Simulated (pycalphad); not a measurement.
Source of the numbers: pycalphad with the COST 507 light-alloy database (1999); pressure 1 atm. The data set is of 1999 and partly superseded. Kinetics are ignored, which matters at the lower temperatures.

Molar enthalpy of Cu-13.2Cr (at.%) in equilibrium (SER reference):

```
T (°C)  H (kJ/mol)        phases
------  ----------  ------------
1977         78.43        liquid
1827         73.35        liquid
1677         68.31        liquid
1527         63.30        liquid
1452         60.81        liquid
1377         55.68  liquid + bcc
1227         48.01  liquid + bcc
1077         41.94  liquid + bcc
1002         27.49     fcc + bcc
927          25.04     fcc + bcc
777          20.43     fcc + bcc
627          16.06     fcc + bcc
477          11.84     fcc + bcc
327           7.76     fcc + bcc
```

Cooling from 1452 °C to 1002 °C, across the freezing range, releases 33.3 kJ/mol, or 537 J/g. The slope is 33 J/(mol K) in the liquid and 33 J/(mol K) just below the solidus, where it includes any heat of precipitation. Liquidus 1439 °C, solidus 1075 °C. Changes were sought between steps of 75 K, so a narrower field can be missed.
